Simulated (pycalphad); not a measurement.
All values are pycalphad results on the COST 507 light-alloy database (1999) (1 atm), not direct measurements. The data set is of 1999 and partly superseded. Not assessed as a whole: an extrapolation from subsystems, which can miss ternary compounds. Phase fractions are per mole of atoms. Kinetics are ignored, which matters at the lower temperatures.

Question: Give the equilibrium state of Al-6.427Cu-0.9692Mg-0.4856Li (wt.%) at 400 K.

Answer: FCC_A1, fraction 0.889, with 0.01 Cu, 0.11 Mg, 0.04 Li wt.%; ALCULI_T1, fraction 0.072, with 51.1 Cu, no Mg, 5.6 Li wt.%; SPHASE, fraction 0.040, with 44.8 Cu, 17.1 Mg, no Li wt.%.

Question: Give the equilibrium state of Al-6.427Cu-0.9692Mg-0.4856Li (wt.%) at 750 K.

Answer: FCC_A1, fraction 0.961, with 3.8 Cu, 1.0 Mg, 0.43 Li wt.%; ALCULI_TB, fraction 0.038, with 54.8 Cu, no Mg, 1.5 Li wt.%; ALCU_THETA, fraction 0.001, with 53.0 Cu, no Mg, no Li wt.%.

Database names, with the compositions (at.%) that they take in these runs: ALCU_THETA: Al 68 Cu 32; ALCULI_TB: Al 60 Cu 32 Li 8; SPHASE: Al 50 Cu 25 Mg 25; ALCULI_T1: Al 50 Cu 25 Li 25. FCC_A1 is fcc. An entry "none" or "no" means that the model of the phase leaves that element out.
